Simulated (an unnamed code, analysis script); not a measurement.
# CsEuCl3: magnetic anisotropy by several levels, part 2 of 2

Aim: the energy of CsEuCl3 against the direction of its moments, and how it hangs on mesh and method.

unnamed code; PBE with U = 4.2 eV on Eu f, PAW set soft_2.

So far. Step 4 (Moments along [100], mesh 3×3×3): It ends ferromagnetic, with 6.72 μB on the largest site. The orbital moment of Eu no. 2 has a size of 0.014 μB.

## (5) Moments along [110], mesh 3×3×3

Level of this step: unnamed-code DFT on spinors with self-consistent spin-orbit coupling, moments typed along an axis; PBE+U, PAW default (unnamed code).

input.yaml reads:

```yaml
crystal:
  lattice:
    - [5.588, 0.0, 0.0]
    - [0.0, 5.588, 0.0]
    - [0.0, 0.0, 5.619]
  atoms:
    - { symbol: Cs, position: [0.0, 0.0, 0.0] }
    - { symbol: Eu, position: [0.5, 0.5, 0.512], spin: 6.77, spin_axis: [0.707107, 0.707107, 0.0] }
    - { symbol: Cl, position: [0.5, 0.5, 0.974] }
    - { symbol: Cl, position: [0.0, 0.5, 0.5] }
    - { symbol: Cl, position: [0.5, 0.0, 0.5] }
kpoints:
  mp_grid: { grid: [3, 3, 3] }
hamiltonian:
  xc: pbe
  hubbard: { sites: [{ species: Eu, l: f, u_eff: 4.2 }] }
scf:
  occupations: { method: fermi_dirac, width: 0.05 }
  max_iter: 120
  convergence: { dr2_threshold: 1.0e-08 }
basis:
  ecutwfc: 420.0
magnetization:
  noncollinear: true
  spin_orbit: true
output:
  hubbard: { sites: [{ species: Eu, l: f }] }
checkpoint:
  read: start
  write: ck
  compress: false
  write_wavefunctions: false
  write_every: 100000
```

On the command line:

```bash
> dft run input.yaml --threads 1 --pin off --max-ram 3072MiB --backend cpu --events-out ev --progress --plain --runs-dir out
```

Numbers of over 12 decimals in the logs are rounded to 6 here.

The log of the run:

```text
[...]
Crystal: 5 atoms, lattice volume = 175.457 Å³
Basis set: ecut = 420 eV, 3407 PW (Γ)
Bands: 58, of which v1, the nominal top of the filled ones, is band 47 counted from 1 (46 counted from 0)
Symmetry: 2 space group operations + 2 with time reversal
[...]
k-points: 12 of 27 (time reversal used)
[...]
k-point 1: bands = [... 43 lower, 4.7929, 4.9582, 5.0463, 5.0464, 7.8193, 8.3074, 8.3785, 8.3858, ... 11 higher]
  k-point 2: bands = [... 43 lower, 4.7704, 4.8750, 4.9871, 5.1407, 7.8502, 8.2997, 8.3769, 8.4091, ... 11 higher]
  k-point 11: bands = [... 43 lower, 4.7134, 4.8011, 4.8935, 4.9882, 8.8370, 8.9875, 9.0730, 9.0966, ... 11 higher]
Occupation matrices written to <dir>
[...]
Eu1 f_4F: site group C4v (4mm)
[...]
[key lines of the parts left out:]
SCF converged after 12 iterations (9 of them on 58 bands)
Magnetization: |M| = 6.9585 μB,  M = (+4.9204, +4.9204, +0.0000) μB
Free energy (F): -17700.248260 eV
Fermi energy:    6.281755 eV
```

Run time: 3.5 min. Hardware: 1 thread of Arm Neoverse N1, shared host; peak memory 0.97 GiB.

It ends ferromagnetic, with 6.72 μB on the largest site. The orbital moment of Eu no. 2 has a size of 0.014 μB.

## (6) Moments along [001], mesh 4×4×4

The anisotropy is a small difference of large sums over k, so the mesh is changed to 4×4×4.

Edit input.yaml of step 5 so:

```diff
@@ -7,3 +7,3 @@
     - { symbol: Cs, position: [0.0, 0.0, 0.0] }
-    - { symbol: Eu, position: [0.5, 0.5, 0.512], spin: 6.77, spin_axis: [0.707107, 0.707107, 0.0] }
+    - { symbol: Eu, position: [0.5, 0.5, 0.512], spin: 6.77, spin_axis: [0.0, 0.0, 1.0] }
     - { symbol: Cl, position: [0.5, 0.5, 0.974] }
@@ -12,3 +12,3 @@
 kpoints:
-  mp_grid: { grid: [3, 3, 3] }
+  mp_grid: { grid: [4, 4, 4] }
 hamiltonian:
```

The log of the run:

```text
[...]
Crystal: 5 atoms, lattice volume = 175.457 Å³
Basis set: ecut = 420 eV, 3407 PW (Γ)
Bands: 58, of which v1, the nominal top of the filled ones, is band 47 counted from 1 (46 counted from 0)
Symmetry: 4 space group operations + 4 with time reversal
[...]
k-points: 18 of 64 (time reversal used)
[...]
k-point 17: bands = [... 43 lower, 4.6907, 4.7741, 4.8578, 4.9642, 9.0183, 9.0206, 9.0707, 9.0736, ... 11 higher]
Occupation matrices written to <dir>
[...]
Eu1 f_4F: site group C4v (4mm)
  Eu1 f_4F spinor Tr n = 7.0043  λ = 0.000 0.002 0.002 0.002 0.005 0.005 0.005 0.995 0.996 0.996 0.998 0.998 0.998 0.999  [4× xyz 0.25 (T2u 0.75) E3/2(0.75) | 3× z3 0.33 (T1u 1.00) E1/2(0.67) | 7× x(x2-3y2) 0.14 (T2u 0.43) E3/2(0.57)]
[...]
[key lines of the parts left out:]
SCF converged after 12 iterations (9 of them on 58 bands)
Magnetization: |M| = 6.9585 μB,  M = (+0.0000, +0.0000, +6.9585) μB
Free energy (F): -17700.257834 eV
Fermi energy:    6.308426 eV
```

Elapsed: 5.3 min, on 1 thread; peak memory 1.1 GiB.

It ends ferromagnetic, with 6.72 μB on the largest site. The orbital moment of Eu no. 2 has a size of 0.014 μB.

## (7) Force theorem on 4×4×4

The force theorem adds spin–orbit coupling to the states of one collinear run, with charge and longitudinal magnetisation frozen, and gives all directions at once.

input.yaml, the sections that differ from step 6:

```yaml
crystal:
  lattice:
    - [5.588, 0.0, 0.0]
    - [0.0, 5.588, 0.0]
    - [0.0, 0.0, 5.619]
  atoms:
    - { symbol: Cs, position: [0.0, 0.0, 0.0] }
    - { symbol: Eu, position: [0.5, 0.5, 0.512], spin: 6.77 }
    - { symbol: Cl, position: [0.5, 0.5, 0.974] }
    - { symbol: Cl, position: [0.0, 0.5, 0.5] }
    - { symbol: Cl, position: [0.5, 0.0, 0.5] }
magnetization:
  spin_polarized: true
output:
  eigenstates:
    nscf_kmesh: { grid: [4, 4, 4] }
    top_band: c80
    magnetocrystalline_anisotropy:
      directions:
        - [0.0, 0.0, 1.0]
        - [1.0, 0.0, 0.0]
        - [0.707107, 0.707107, 0.0]
        - [0.707107, 0.0, 0.707107]
checkpoint:
  read: start
# kpoints, hamiltonian, scf, basis: as in step 6
```

The log of the run:

```text
Warning: checkpoint.read: spin seed differs: saved <digest>, current <digest>; the loaded state replaces the seed-built initial guess (but the starting_ns of a DFT+U solve that opens without the state's occupation matrices), so the run may converge into the producing seed's basin, or, where the symmetry group that follows from this deck's starting moments and starting_ns does not hold the saved magnetisation, lose th [...]
[...]
Crystal: 5 atoms, lattice volume = 175.457 Å³
Basis set: ecut = 420 eV, 3407 PW (Γ)
Bands: 33, of which v1, the nominal top of the filled ones, is band 24 counted from 1 (23 counted from 0)
Symmetry: 8 space group operations
[...]
k-points: 18 of 64 (time reversal used)
[...]
Stability of the state it starts from, as read at its close in the collinear treatment: not read negative (Ritz values of 1 − χ₀K, real part plus size of imaginary part, from 1.0 to 3.0, by its mixing steps under the symmetry group of the SCF that read it); nothing settles its magnetic order
[...]
SCF iter   3: F=-17686.743853 eV  HF=-17686.743853 eV  |F-HF|=5.53e-10  |Δ(HF+E_count)|=  3.78e-10  Δρ=3.43e-7 (↑3.43e-7 ↓2.56e-7)  dr2=7.88e-10  dr2_m=1.44e-11  M=7.000 μB ∫|m|=7.084 μB  ethr=2.92e-12  ⟨swp⟩=1.0  Hψ=2521  notcnv=0
SCF 1 converged in 3 iterations: F = -17686.743853 eV  dr2 = 7.88e-10
[...]
NSCF: frozen V_eff on 18 k-points
Magnetocrystalline anisotropy: 0 of 18 k-points coupled
Magnetocrystalline anisotropy: 18 of 18 k-points coupled
WARN: output.eigenstates.magnetocrystalline_anisotropy: its error can be most of it. The directions' energies differ by 4.37e-5 eV, and taking the induced magnetisation to first order in the spin–orbit coupling leaves an estimated error of 1.00e-4 eV. Compare self-consistent runs with magnetization.spin_orbit
SCF converged after 3 iterations
Magnetization: 7.0000 μB (27.0000 up, 20.0000 down)
Absolute magnetization: 7.0845 μB (∫|ρ↑−ρ↓|, with the PAW one-centre terms)
[...]
Per-site moments (μB) at R_I (Å): [(0.0015151, 1.631030), (6.765116, 1.070841), (-0.012566, 1.070841), (-0.011169, 1.152861), (-0.011169, 1.152861)]
Free energy (F): -17686.743853 eV
[...]
Internal energy: -17686.743853 eV  (E = F + TS)
E sigma→0 (E₀):  -17686.743853 eV
Fermi energy:    6.189262 eV
[...]
--- Band table (eV; the first three rows and the last of 36) ---
  k-point 0 ↑: bands = [... 20 lower, 4.6425, 4.7428, 4.7448, 4.7448, 4.9135, 4.9145, 4.9145, 7.3183, ... 5 higher]
  k-point 1 ↑: bands = [... 20 lower, 4.6385, 4.6992, 4.6992, 4.7433, 4.7923, 4.8867, 4.8867, 7.7648, ... 5 higher]
  k-point 2 ↑: bands = [... 20 lower, 4.6345, 4.6543, 4.6543, 4.7247, 4.7439, 4.8733, 4.8733, 7.8944, ... 5 higher]
  k-point 17 ↓: bands = [... 20 lower, 9.0383, 9.0639, 9.0639, 9.4289, 11.0825, 11.0848, 11.0848, 11.1278, ... 5 higher]
Occupation matrices written to <dir>
```

Run time: 6.3 min. Hardware: 1 thread; peak memory 0.79 GiB.

magnetocrystalline_anisotropy.tsv:

```text
# direction_x	direction_y	direction_z	energy_mev	energy_tetrahedra_mev	beyond_first_order_mev	atom_0_mev	atom_1_mev	atom_2_mev	atom_3_mev	atom_4_mev	orbital_0_along_direction_mub	orbital_1_along_direction_mub	orbital_2_along_direction_mub	orbital_3_along_direction_mub	orbital_4_along_direction_mub
# format = dft-magnetocrystalline-anisotropy/3
# nscf_kmesh_grid = 4 4 4
# nscf_kmesh_shift = 0 0 0
# n_bands = 104
# occupation_method = fermi_dirac
# smearing_width_ev = 0.05
# xc_rung = gga
# a1_ang = 5.588 0 0
# a2_ang = 0 5.588 0
# a3_ang = 0 0 5.619
# atom = 0 Cs 0 0 0
# atom = 1 Eu 0.5 0.5 0.512
# atom = 2 Cl 0.5 0.5 0.974
# atom = 3 Cl 0 0.5 0.5
# atom = 4 Cl 0.5 0 0.5
# kernel_functional = own
# kernel_scale = 1.01968
# goldstone_residual = 0.0156821
# bands_end_over_fermi_ev = 24.3999
# easy_direction_run = 1
# easy_direction_tetrahedra = 1
0	0	1	0	0	0.100261	0	0	0	0	0	8.58724e-05	0.00488631	0.00013573	-0.000750749	-0.000750749
1	0	0	-0.0436544	-0.0436544	0.0997054	0.000868229	-0.0435521	-0.00908112	0.00969225	0.000186272	7.72835e-05	0.0045638	-0.000827362	0.000117568	-0.000748433
0.707107	0.707107	0	-0.0421623	-0.0421623	0.0994897	0.00087251	-0.041891	-0.0090615	0.00499786	0.00499786	7.7085e-05	0.00457393	-0.000828287	-0.000312181	-0.000312181
0.707107	0	0.707107	-0.020198	-0.020198	0.0993627	0.000430363	-0.0199022	-0.00448451	0.00490496	0.000111689	8.13369e-05	0.00473634	-0.000342357	-0.000313421	-0.000750583
```

The spin–orbit runs not shown (4) differ from those above in the direction alone.

## (8) Side runs that gave no result

| changed | outcome |
| --- | --- |
| scf.max_iter | not converged |

## (9) The ladder

Directions (Cartesian, up to a sign that does not matter): [001] = (0, 0, 1); [100] = (1, 0, 0); [110] = (0.707, 0.707, 0); 45 degrees from [001] = (0.707, 0, 0.707).

Energies by direction:

| method | basis | mesh | smearing (eV) | E [001] (meV/cell) | E [100] (meV/cell) | E [110] (meV/cell) | E 45 degrees from [001] (meV/cell) | cost of the runs that converged (core minutes) |
| --- | --- | --- | --- | --- | --- | --- | --- | --- |
| self-consistent | PAW | 3x3x3 | 0.05 | 0 | -0.0507 | -0.0484 | -0.0229 | 12.83 |
| self-consistent | PAW | 4x4x4 | 0.05 | 0 | -0.051 | -0.0487 | -0.023 | 36.09 |
| force theorem | PAW | 4x4x4 | 0.05 | 0 | -0.0437 | -0.0422 | -0.0202 | 6.304 |

Atoms are numbered from 1 in the order of the input (the log counts from 0); those that repeat these sizes, with either sign, are left out. Spin and orbital moments of the d and f shells:

| method | basis | mesh | direction | atom | shell spin along it (μB) | orbital moment along it (μB) |
| --- | --- | --- | --- | --- | --- | --- |
| self-consistent | PAW | 3x3x3 | [001] | Eu no. 2 | 6.922 | 0.0145 |
| self-consistent | PAW | 3x3x3 | [100] | Eu no. 2 | 6.922 | 0.0143 |
| self-consistent | PAW | 3x3x3 | [110] | Eu no. 2 | 6.922 | 0.0144 |
| self-consistent | PAW | 3x3x3 | 45 degrees from [001] | Eu no. 2 | 6.922 | 0.0145 |
| self-consistent | PAW | 4x4x4 | [001] | Eu no. 2 | 6.922 | 0.0144 |
| self-consistent | PAW | 4x4x4 | [100] | Eu no. 2 | 6.921 | 0.0142 |
| self-consistent | PAW | 4x4x4 | [110] | Eu no. 2 | 6.922 | 0.0142 |
| self-consistent | PAW | 4x4x4 | 45 degrees from [001] | Eu no. 2 | 6.922 | 0.0143 |

## (10) What came out

```yaml
easy_direction_among_those_tried_spin_orbit_part: [100] and [110] (alike)
hardest_less_easiest_direction_mesh_4x4x4: 0.051 meV a cell of 5 atoms
orbital_moment_of_eu_no_2_along_its_axis_moments_100: 0.0142 μB
```

In words: The easy direction among those tried is [100] and [110], by 0.051 meV a cell against the hardest one tried, on the mesh 4x4x4. All levels agree on the spin–orbit part's easy direction. E([100]) − E([001]) runs from -0.051 to -0.0437 meV over the levels, while their cost spans 6.3 to 36 core minutes. On the mesh 4x4x4 the force theorem gives 0.0437 meV for E([001]) − E([100]) where self-consistent runs give 0.051, at 0.17 times their cost. The program marks its force-theorem result as in doubt. On Eu no. 2 the orbital moment's part along the typed axis, for moments [100], is parallel to the spin, 0.21 % of it. Under a U each direction can settle in its own orbital filling, and a small difference of fillings would enter these energies unseen. Magnetic dipole terms are not in these energies. Point dipoles of the size of the site spins, for a spherical sample, add under 0.002 meV. All of this holds for the ferromagnetic order, the only one run; whether the real compound orders so, or at all, is not tested, and the easy axis hangs on it.

[Logs and program files are shortened in this print: banners, set-up blocks, solver, clock and traceback lines can be left out without a mark of their own.]

[Logs are printed without paths, hosts, clocks, repeated set-up lines and the standing remarks that a program may print on its own settings, such as how far it seeks lower states.]

[Hosts, paths, dates, database ids (printed as entryN), source tags and the programs' standing remarks are cut or masked in the printed files.]
